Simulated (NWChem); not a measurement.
```tsv
	SMILES	formula	geometry optimised at
A	O=C1CC[SiH2]1	C3H6OSi	B3LYP/6-31G* (spherical d)
B	C=CC(=C)Cl	C4H5Cl	PBE0/def2-SVP
C	[SiH2](F)C(F)=C	C2H4F2Si	PBE-D3(BJ)/def2-SVP
D	C(=O)=[N][AlH2]	CH2AlNO	PBE-D3(BJ)/def2-SVP
```

**Question.** Rank by dipole moment, lowest first, as NWChem gives it at r2SCAN/def2-SVP. Flexible species stand in one conformer each, which need not be the lowest.

**Answer.** C (0.15 D), B (1.37 D), D (1.91 D), A (2.58 D)
